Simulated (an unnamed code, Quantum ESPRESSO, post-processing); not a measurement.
# Sc2NOF MXene, 1 layer in an electric field, part 5 of 7

How does Sc2NOF MXene, 1 layer respond to a gate-like field without added charge?

Quantum ESPRESSO 7.5; plane-wave DFT, PBE, GBRV ultrasoft pseudopotentials; geometry and cross-check by the unnamed code with PAW datasets.

So far. Step 11 (SCF with pw.x: field -0.2 V/Å): The dipole goes from -0.0437 to -0.0927 e Å, 0.2453 e Å per V/Å. Step 12 (Electrostatic potential): The slope in the vacuum is -0.200 eV/Å for an applied -0.20 V/Å, as it should be.

### Step 13. Bands along a path: field -0.2 V/Å

File f3.bands.in:

```
&control
  prefix = 'f3.bands'
  outdir = './out'
  pseudo_dir = './pseudo'
  calculation = 'bands'
  tefield = .true.
  dipfield = .true.
/
&system
  ibrav = 0
  nat = 5
  ntyp = 4
  ecutwfc = 40
  ecutrho = 200
  occupations = 'smearing'
  smearing = 'fd'
  degauss = 0.004
  edir = 3
  emaxpos = 0.97
  eopreg = 0.04
  eamp = -0.00388938
  nbnd = 26
/
&electrons
  conv_thr = 1e-07
  mixing_beta = 0.4
  electron_maxstep = 120
  mixing_mode = 'local-TF'
/
ATOMIC_SPECIES
  F   18.9984  f_pbe_v1.4.uspp.F.UPF
  Sc  44.9559  sc_pbe_v1.uspp.F.UPF
  N   14.0070  n_pbe_v1.2.uspp.F.UPF
  O   15.9990  o_pbe_v1.2.uspp.F.UPF
CELL_PARAMETERS angstrom
  3.23878859254119 0.00000000000000 0.00000000000000
  -1.61939429627059 2.80487319862792 0.00000000000000
  0.00000000000000 0.00000000000000 21.75096423340000
ATOMIC_POSITIONS crystal
  F   0.333333333333 0.666666666667 0.389296549012
  Sc  0.666666666667 0.333333333333 0.443649845820
  N   -0.000000000000 -0.000000000000 0.491598933042
  Sc  0.333333333333 0.666666666667 0.565122896388
  O   0.666666666667 0.333333333333 0.598558191438
K_POINTS crystal_b
4
  0.0000000000 0.0000000000 0.0000000000 14
  0.5000000000 0.0000000000 0.0000000000 14
  0.3333333333 0.3333333333 0.0000000000 14
  0.0000000000 0.0000000000 0.0000000000 1
```

Command:

```sh
$ cp -r out/f3.save out/f3.bands.save
$ cp out/f3.xml out/f3.bands.xml
$ OMP_NUM_THREADS=1 mpirun -n 4 pw.x -nk 4 -in f3.bands.in > f3.bands.out
```

Numbers of over 12 decimals in the logs are rounded to 6 here.

What it wrote:

```text
[banner, memory and clock lines left out]
Program PWSCF v.7.5 starts
[citation notice left out]

[...]
bravais-lattice index     =            0
     lattice parameter (alat)  =       6.1204  a.u.
     unit-cell volume          =    1333.4322 (a.u.)^3
     number of atoms/cell      =            5
     number of atomic types    =            4
     number of electrons       =        40.00
     number of Kohn-Sham states=           26
     kinetic-energy cutoff     =      40.0000  Ry
     charge density cutoff     =     200.0000  Ry
     Exchange-correlation= SLA  PW   PBE  PBE
                           (   1   4   3   4   0   0   0)

[...]
PseudoPot. # 1 for F  read from file:
     ./pseudo/f_pbe_v1.4.uspp.F.UPF
     Pseudo is Ultrasoft, Zval =  7.0
     Generated by new atomic code, or converted to UPF format
     Using radial grid of  799 points,  4 beta functions with:
                l(1) =   0
                l(2) =   0
                l(3) =   1
                l(4) =   1
     Q(r) pseudized with  8 coefficients,  rinner =    0.950   0.950   0.950

     PseudoPot. # 2 for Sc read from file:
     ./pseudo/sc_pbe_v1.uspp.F.UPF
     Pseudo is Ultrasoft + core correction, Zval = 11.0
     Generated by new atomic code, or converted to UPF format
     Using radial grid of  849 points,  6 beta functions with:
                l(1) =   0
                l(2) =   0
                l(3) =   1
                l(4) =   1
                l(5) =   2
                l(6) =   2
     Q(r) pseudized with  6 coefficients,  rinner =    1.200   1.200   1.200
                                                       1.200   1.200

     PseudoPot. # 3 for N  read from file:
     ./pseudo/n_pbe_v1.2.uspp.F.UPF
     Pseudo is Ultrasoft + core correction, Zval =  5.0
     Generated by new atomic code, or converted to UPF format
     Using radial grid of  729 points,  4 beta functions with:
                l(1) =   0
                l(2) =   0
                l(3) =   1
                l(4) =   1
     Q(r) pseudized with  8 coefficients,  rinner =    0.900   0.900   0.900

     PseudoPot. # 4 for O  read from file:
     ./pseudo/o_pbe_v1.2.uspp.F.UPF
     Pseudo is Ultrasoft + core correction, Zval =  6.0
     Generated by new atomic code, or converted to UPF format
     Using radial grid of  737 points,  5 beta functions with:
                l(1) =   0
                l(2) =   0
                l(3) =   1
                l(4) =   1
                l(5) =   2
     Q(r) pseudized with  8 coefficients,  rinner =    0.900   0.900   0.900
                                                       0.900   0.900

     atomic species   valence    mass     pseudopotential
     F                 7.00    18.99840     F ( 1.00)
     Sc               11.00    44.95590     Sc( 1.00)
     N                 5.00    14.00700     N ( 1.00)
     O                 6.00    15.99900     O ( 1.00)

     No symmetry found

[...]
number of k points=    43  Fermi-Dirac smearing, width (Ry)=  0.0040
[...]
Dense  grid:    63707 G-vectors     FFT dimensions: (  27,  27, 192)

     Smooth grid:    45729 G-vectors     FFT dimensions: (  25,  25, 180)

     Check: negative core charge=   -0.000002

     The potential is recalculated from file :
     ./out/f3.bands.save/charge-density

     negative rho (up, down):  1.210E-03 0.000E+00

     Adding external electric field

     Computed dipole along edir(3) :
        Dipole               -0.1752 Ry au,         -0.4454 Debye
        Dipole field         -0.0017 Ry au,

        E field amplitude [Ha a.u.]: -3.8894E-03
        Potential amp.       -0.1766 Ry
        Total length         39.4592 bohr

     Starting wfcs are   38 randomized atomic wfcs

     Band Structure Calculation
     Davidson diagonalization with overlap

     ethr =  2.50E-10,  avg # of iterations = 40.9

     End of band structure calculation

          k = 0.0000 0.0000 0.0000 (  5711 PWs)   bands (ev):

   -49.9921 -49.3280 -28.8885 -28.4274 -28.4274 -28.0656 -27.7854 -27.7854
   -24.8085 -18.2125 -13.9664  -6.7622  -6.4751  -6.4751  -4.6814  -4.5397
    -4.5397  -2.8495  -2.4051  -2.4051   1.8250   1.8250   2.2315   3.0670
     3.0670   3.2983

          k = 0.0357 0.0206 0.0000 (  5707 PWs)   bands (ev):

   -49.9914 -49.3273 -28.8862 -28.4357 -28.4286 -28.0645 -27.7929 -27.7868
   -24.8058 -18.2043 -13.9619  -6.7611  -6.4810  -6.4742  -4.6828  -4.5403
    -4.5300  -2.8487  -2.4262  -2.4134   1.8026   1.8385   2.2524   3.0166
     3.0709   3.3477

[...]
```

Band numbers count within the set of bands kept for display. The electronic bands at the labelled points (eV, zero at the highest filled level of the SCF mesh; v1 is the highest filled band, c1 the lowest empty one):

| point | v4 | v3 | v2 | v1 | c1 | c2 | c3 | c4 |
| --- | --- | --- | --- | --- | --- | --- | --- | --- |
| Γ | -2.13 | -0.44 | 0.00 | 0.00 | 4.23 | 4.23 | 4.64 | 5.47 |
| halfway | -1.75 | -0.97 | -0.26 | -0.12 | 3.81 | 4.63 | 4.79 | 5.42 |
| M | -1.40 | -0.97 | -0.50 | -0.38 | 3.65 | 5.28 | 5.55 | 5.57 |
| halfway | -1.46 | -1.30 | -0.61 | -0.21 | 3.87 | 4.94 | 5.18 | 5.52 |
| K | -1.85 | -1.15 | -0.84 | -0.14 | 4.37 | 4.48 | 4.73 | 5.49 |
| halfway | -1.64 | -1.09 | -0.35 | -0.12 | 4.00 | 4.25 | 5.18 | 5.39 |
| Γ | -2.13 | -0.44 | 0.00 | 0.00 | 4.23 | 4.23 | 4.64 | 5.47 |

Upper empty bands that drop with the field can be states of the vacuum, held by the sawtooth; they depend on the cell's width.

Along this path the valence top lies at Γ and the conduction bottom at M.

### Step 14. Density by pp.x

plot_num = 0 writes the valence density.

File f0.rho.in:

```
&inputpp
  prefix = 'f0'
  outdir = './out'
  filplot = 'f0.rho.dat'
  plot_num = 0
/
```

Command:

```sh
$ OMP_NUM_THREADS=1 mpirun -n 4 pp.x -in f0.rho.in > f0.rho.out
```

What it wrote:

```text
[banner, memory and clock lines left out]
Program POST-PROC v.7.5 starts

          URL

     ./out/f0.save/

     IMPORTANT: XC functional enforced from input :
     Exchange-correlation= PBE
                           (   1   4   3   4   0   0   0)
     Any further DFT definition will be discarded
     Please, verify this is what you really want

     Check: negative core charge=   -0.000002

     negative rho (up, down):  1.212E-03 0.000E+00

     Adding external electric field

     Computed dipole along edir(3) :
        Dipole               -0.0825 Ry au,         -0.2098 Debye
        Dipole field         -0.0008 Ry au,

        Potential amp.        0.0614 Ry
        Total length         39.4592 bohr

     Calling punch_plot, plot_num =   0
     Writing data to file  f0.rho.dat
     Message from routine chdens:
     namelist plot not found or invalid, exiting
```

Numbers from this step:

| Quantity | Value |
| --- | --- |
| electrons by integration | 40.00 e |

The valence density, planar mean oscillates, so the rows of the table below give means over windows of 1 Å about each position, cut where the curve ends. Its maxima inside the range that stand out by 2 % of the span (Å: e/Å³): 8.5: 1.01, 9.7: 1.05, 12.6: 1.22. Its minima: 8.9: 0.532, 11.4: 0.277.

Mean over planes. Valence density, planar mean against z; means over each step:

z (Å), valence density, planar mean (e/Å³) and a bar:
```
        5       0.00 
        6       0.00 
        7       0.01 
        8       0.45 ###############
        9       0.76 #########################
       10       0.88 #############################
       11       0.49 ################
       12       0.81 ###########################
       13       0.90 ##############################
       14       0.10 ###
       15       0.00 
       16       0.00
```

Valence density in the ca plane at fractional y = 0.333, with atoms of Sc and O within 0.2 Å of it. It is the smooth field of the valence electrons, not physical close to the nuclei.

Values in e/Å³, 5 rows by 16 columns, each cell a mean:
```
0.0 0.0 0.0 0.0 0.0 0.0 0.0 0.1 1.9 1.1 0.1 0.7 1.3 0.1 0.0 0.0
0.0 0.0 0.0 0.0 0.0 0.0 0.0 0.1 4.1 3.0 0.1 1.9 4.5 0.2 0.0 0.0
0.0 0.0 0.0 0.0 0.0 0.0 0.0 0.1 1.9 1.1 0.1 0.7 1.3 0.1 0.0 0.0
0.0 0.0 0.0 0.0 0.0 0.0 0.0 0.2 0.2 0.3 0.3 0.3 0.1 0.0 0.0 0.0
0.0 0.0 0.0 0.0 0.0 0.0 0.0 0.2 0.2 0.3 0.3 0.3 0.1 0.0 0.0 0.0
```
Columns run along c (16.0 Å, from fractional 0.05 to 0.78 of the cell), rows up along a (3.2 Å). Atoms in or near the plane, at fractional coordinates: Sc at (0.44, 0.67), O at (0.60, 0.67).

The density integrates to 40.000 electrons, as the 40 of the input ask.

### Step 15. Valence density

File f2.rho.in:

```
&inputpp
  prefix = 'f2'
  outdir = './out'
  filplot = 'f2.rho.dat'
  plot_num = 0
/
```

Command:

```sh
$ OMP_NUM_THREADS=1 mpirun -n 4 pp.x -in f2.rho.in > f2.rho.out
```

### Step 16. Charge moved by a field of 0.2 V/Å

Read from the output:

| Item | Value |
| --- | --- |
| largest charge moved across a plane | 0.001022 e/Å² |
| dipole step | -0.9752 eV |

The planar mean oscillates, so the rows of the table below give means over windows of 1 Å about each position, cut where the curve ends. Its maxima inside the range that stand out by 2 % of the span (Å: e/Å³): 7.8: 6.2e-4, 8.6: 3.6e-4, 9.5: 3.9e-4, 10.8: 2.0e-5, 12.2: 3.4e-4, 13.1: -2.4e-4. Its minima: 8.3: 1.6e-4, 8.9: 3.4e-5, 10.4: -4.1e-5, 11.3: -3.3e-4, 12.9: -3.4e-4, 13.7: -7.2e-4.

The planar mean by z; means over each step:

| z (Å) | planar mean (e/Å³) |
| --- | --- |
| 3 | 9.1e-9 |
| 4 | 1.0e-7 |
| 5 | 1.4e-6 |
| 6 | 1.8e-5 |
| 7 | 1.9e-4 |
| 8 | 4.2e-4 |
| 9 | 1.9e-4 |
| 10 | 1.9e-4 |
| 11 | -1.4e-4 |
| 12 | 9.3e-5 |
| 13 | -3.0e-4 |
| 14 | -5.5e-4 |
| 15 | -1.1e-4 |
| 16 | -1.1e-5 |
| 17 | -8.2e-7 |
| 18 | -5.5e-8 |

Table of running integral, electrons below z by z:

z (Å), running integral, electrons below z (e/Å²) and a bar:
```
        4    0.00000 
        5    0.00000 
        6    0.00001 
        7    0.00008 ##
        8    0.00052 ################
        9    0.00074 ######################
       10    0.00099 ##############################
       11    0.00100 ##############################
       12    0.00087 ##########################
       13    0.00084 #########################
       14    0.00030 #########
       15    0.00004 #
       16    0.00000 
       17    0.00000 
       18    0.00000
```

### Step 17. Polarisability from the dipole between 0 and 0.1 V/A

Read from the output:

| Quantity | Value |
| --- | --- |
| change of slope in the vacuum | 0.10000 eV/Å |
| polarisability a cell | 3.523 Å³ |
| sheet polarisability 4πα/A | 4.873 Å |

Table of change of the potential energy, second field less first by z:

| z (Å) | change of the potential energy, second field less first (eV) |
| --- | --- |
| 0 | -0.428 |
| 1 | -0.749 |
| 2 | -0.649 |
| 3 | -0.549 |
| 4 | -0.449 |
| 5 | -0.350 |
| 6 | -0.250 |
| 7 | -0.152 |
| 8 | -0.0732 |
| 9 | -0.0312 |
| 10 | -0.00736 |
| 11 | 0.00104 |
| 12 | 0.0198 |
| 13 | 0.0361 |
| 14 | 0.0781 |
| 15 | 0.165 |
| 16 | 0.263 |
| 17 | 0.363 |
| 18 | 0.463 |
| 19 | 0.563 |
| 20 | 0.663 |
| 21 | 0.763 |

### Step 18. Dipole against field

The dipole along the normal, dipole moment by applied field:

| applied field (V/Å) | dipole along the normal, dipole moment (e·Å) |
| --- | --- |
| -0.200 | -0.0927 |
| 0.000 | -0.0437 |
| 0.100 | -0.0192 |
| 0.200 | 0.00529 |

### Step 19. The same in the unnamed code: field 0.1 V/Å

A second code with its own PAW datasets, on the same atoms.

Level of this step: plane-wave DFT, PBE, unnamed-code PAW (unnamed code).

File input.yaml:

```yaml
crystal:
  lattice:
    - [3.2387885925, 0.0, 0.0]
    - [-1.6193942963, 2.8048731986, 0.0]
    - [0.0, 0.0, 21.7509642334]
  atoms:
    - { symbol: F, position: [0.3333333333, 0.6666666667, 0.389296549] }
    - { symbol: Sc, position: [0.6666666667, 0.3333333333, 0.4436498458] }
    - { symbol: "N", position: [0.0, 0.0, 0.491598933] }
    - { symbol: Sc, position: [0.3333333333, 0.6666666667, 0.5651228964] }
    - { symbol: O, position: [0.6666666667, 0.3333333333, 0.5985581914] }
kpoints:
  mp_grid: { grid: [12, 12, 1] }
hamiltonian:
  xc: pbe
scf:
  occupations: { method: fermi_dirac, width: 0.054 }
  convergence: { dr2_threshold: 1.0e-09 }
efield:
  axis: 3
  dipole_correction: true
  ramp_position: 0.97
  ramp_width: 0.04
  amplitude: 0.1
output:
  write_potential: true
  write_density: true
  volumetric_format: npy
```

Command:

```sh
$ dft run input.yaml --threads 4 --pin off --max-ram 8192MiB --backend cpu --events-out ev --progress --plain --runs-dir out
```

What it wrote:

```text
[...]
Crystal: 5 atoms, lattice volume = 197.594 Å³
Basis set: ecut = 420 eV, 3937 PW (Γ)
Bands: 25, of which v1, the nominal top of the filled ones, is band 20 counted from 1 (19 counted from 0)
Symmetry: 6 space group operations
[...]
k-points: 19 of 144 (time reversal used)
[...]
SCF iter   1: F=—  HF=-6046.625402 eV  |F-HF|=—  |Δ(HF+E_count)|=         —  Δρ=9.64e-2  dr2=2.34e1  ethr=3.10e-3  p=0.033 e·Å  D=3.01e-2 V/Å  ΔV_dip=-0.66 eV  dr2_dipole=1.81e-1  V_vac-E_F(+/−)=10.52/9.22 eV  ⟨swp⟩=6.2  Hψ=2321  notcnv=0
[...]
SCF iter  14: F=-6040.546467 eV  HF=-6040.546467 eV  |F-HF|=2.41e-10  |Δ(HF+E_count)|=  5.33e-10  Δρ=6.81e-7  dr2=4.90e-10  ethr=2.50e-12  p=-0.021 e·Å  D=-1.89e-2 V/Å  ΔV_dip=0.41 eV  dr2_dipole=2.16e-12  V_vac-E_F(+/−)=6.38/4.02 eV  ⟨swp⟩=10.7  Hψ=2729  notcnv=0
SCF 1 converged in 14 iterations: F = -6040.546467 eV  dr2 = 4.90e-10
[...]
SCF converged after 14 iterations
Free energy (F): -6040.546467 eV
[...]
Internal energy: -6040.546467 eV  (E = F + TS)
E sigma→0 (E₀):  -6040.546467 eV
Fermi energy:    -0.493314 eV
Dipole field:    D = -0.018856 V/Å  (p = -0.020590 e·Å, saw-weighted, corrected)
Work function:   not extracted (applied field tilts the vacuum); planar V_es + V_field profile in the machine report
[...]
--- Band table (eV; the first three rows and the last of 19) ---
  k-point 0: bands = [... 16 lower, -4.3592, -2.7292, -2.3280, -2.3280, 1.8907, 1.8907, 2.2087, 3.1851, ... 1 higher]
  k-point 1: bands = [... 16 lower, -4.3070, -2.7634, -2.3984, -2.3700, 1.7812, 1.9626, 2.3332, 2.9517, ... 1 higher]
  k-point 2: bands = [... 16 lower, -4.1642, -3.0300, -2.4722, -2.3831, 1.6163, 2.1620, 2.3434, 2.9177, ... 1 higher]
  k-point 18: bands = [... 16 lower, -4.1144, -3.3783, -3.1651, -2.3922, 2.0538, 2.1304, 2.3976, 3.1863, ... 1 higher]
```

Wall time 3.5 s (4 threads); peak memory 0.48 GiB.

Read from the output:

```
free energy             : -6040.5465 eV
Fermi energy            : -0.4933 eV
gap by band count       : 3.649 eV
dipole along the normal : -0.02059 e·Å
```

At 0.1 V/Å the unnamed code's dipole is -0.0206 e Å against -0.0192 from pw.x.

### Step 20. The same in the unnamed code: field -0.1 V/Å

input.yaml, as its differences from the input of step 19:

```diff
@@ -23,3 +23,3 @@
   ramp_width: 0.04
-  amplitude: 0.1
+  amplitude: -0.1
 output:
```

What it wrote:

```text
[...]
Crystal: 5 atoms, lattice volume = 197.594 Å³
Basis set: ecut = 420 eV, 3937 PW (Γ)
Bands: 25, of which v1, the nominal top of the filled ones, is band 20 counted from 1 (19 counted from 0)
Symmetry: 6 space group operations
[...]
k-points: 19 of 144 (time reversal used)
[...]
k-point 0: bands = [... 16 lower, -4.4631, -2.7922, -2.3628, -2.3628, 1.8633, 1.8633, 2.2425, 3.1278, ... 1 higher]
  k-point 1: bands = [... 16 lower, -4.4112, -2.8216, -2.4390, -2.4057, 1.7607, 1.9352, 2.3325, 2.9430, ... 1 higher]
  k-point 2: bands = [... 16 lower, -4.2693, -3.0809, -2.5100, -2.4365, 1.5941, 2.1342, 2.2986, 2.9216, ... 1 higher]
  k-point 18: bands = [... 16 lower, -4.1921, -3.4763, -3.2049, -2.4755, 2.0084, 2.1135, 2.3672, 3.1310, ... 1 higher]
[key lines of the parts left out:]
SCF converged after 15 iterations
Free energy (F): -6040.555490 eV
Fermi energy:    -0.536593 eV
Dipole field:    D = -0.063772 V/Å  (p = -0.069637 e·Å, saw-weighted, corrected)
```

It took 3.5 s on 4 threads; peak memory 0.48 GiB.

Numbers from this step:

* free energy: -6040.5555 eV
* Fermi energy: -0.5366 eV
* gap by band count: 3.652 eV
* dipole along the normal: -0.06964 e·Å

### Step 21. Dipole against field, the unnamed code

The dipole along the normal, dipole moment by applied field:

| applied field (V/Å) | dipole along the normal, dipole moment (e·Å) |
| --- | --- |
| -0.1000 | -0.0696 |
| 0.0000 | -0.0452 |
| 0.1000 | -0.0206 |

(Continued in part 6 of 7.)

[Logs are printed without paths, hosts, clocks, repeated set-up lines and the standing remarks that a program may print on its own settings, such as how far it seeks lower states.]

[Hosts, paths, dates, database ids (printed as entryN), source tags and the programs' standing remarks are cut or masked in the printed files.]

[Maps of the electrostatic potential energy from the unnamed code leave out the sawtooth potential of an applied field or a dipole correction, so their vacuum need not be flat; planar profiles and work functions include it.]
